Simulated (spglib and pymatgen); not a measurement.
Sr2Re6S11 structure problem

Space group R-3c, hexagonal axes (No. 167); a = b = 9.142 Å, c = 31.703 Å, α = β = 90.00°, γ = 120.00°

| atom | site | symmetry | x | y | z |
|---|---|---|---|---|---|
| Sr | 12c | 3. | 0.0000 | 0.0000 | 0.1894 |
| Re | 36f | 1 | 0.1769 | 0.0277 | 0.0342 |
| S | 36f | 1 | 0.0052 | 0.3902 | 0.1969 |
| S | 18e | .2 | 0.2559 | 0.2559 | 0.2500 |
| S | 12c | 3. | 0.0000 | 0.0000 | 0.0923 |

Primitive lattice vectors (Å):
```
 4.5710   2.6391  10.5678
-4.5710   2.6391  10.5678
 0.0000  -5.2782  10.5678
```

Task: Compute the reciprocal basis b1, b2, b3 (a_i·b_j = 2π δ_ij).

Result: rows in 1/Å:
```
 0.6873   0.3968   0.1982
-0.6873   0.3968   0.1982
 0.0000  -0.7936   0.1982
```

Zone volume 0.3243 Å⁻³.

Task: Reduce the Γ-centred 6×6×6 Monkhorst–Pack mesh by symmetry and time reversal: how many points are left?

Result: 32 of 216.

The structure is the DFT-relaxed one (GGA, GGA+U or r2SCAN) of Materials Project entry mp-1199935. By spglib and pymatgen, symprec 0.01 Å.
